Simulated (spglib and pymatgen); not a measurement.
## SmCu₄Ag: one structure

A powder of SmCu4Ag is cubic.

Simulated powder pattern, Ag Kα, λ = 0.560885 Å (kinematic, ideal powder, no thermal factors, no anomalous dispersion; the 18 strongest lines at most, above 1 %, up to 2θ = 30°):

```json
[
 {"2θ (°)": "7.81", "I/Imax (%)": "4.0"},
 {"2θ (°)": "9.02", "I/Imax (%)": "1.4"},
 {"2θ (°)": "12.76", "I/Imax (%)": "50"},
 {"2θ (°)": "14.98", "I/Imax (%)": "100"},
 {"2θ (°)": "15.65", "I/Imax (%)": "22"},
 {"2θ (°)": "19.73", "I/Imax (%)": "1.6"},
 {"2θ (°)": "22.20", "I/Imax (%)": "21"},
 {"2θ (°)": "23.56", "I/Imax (%)": "34"},
 {"2θ (°)": "25.69", "I/Imax (%)": "26"},
 {"2θ (°)": "26.89", "I/Imax (%)": "1.3"},
 {"2θ (°)": "28.78", "I/Imax (%)": "9.1"},
 {"2θ (°)": "29.87", "I/Imax (%)": "12"}
]
```

What lattice and cell parameters give these lines?

With 1/d² = (h² + k² + l²)/a², the values of sin²θ stand in the ratios 3 : 4 : 8 : 11 : 12 : 19 : 24 : 27 : 32 : 35 : 40 : 43. Centring F, a = b = c = 7.1367 Å, α = β = γ = 90.00°. Lines: 7.81° (111), 9.02° (200), 12.76° (220), 14.98° (311), 15.65° (222), 19.73° (331), 22.20° (422), 23.56° (511)+(333), 25.69° (440), 26.89° (531), 28.78° (620), 29.87° (533). The structure behind the pattern has space group F-43m (No. 216); the lines alone need not fix it.

Coordinates from mp-867863 of the Materials Project (computed, not measured). Worked out with spglib and pymatgen to 0.01 Å.
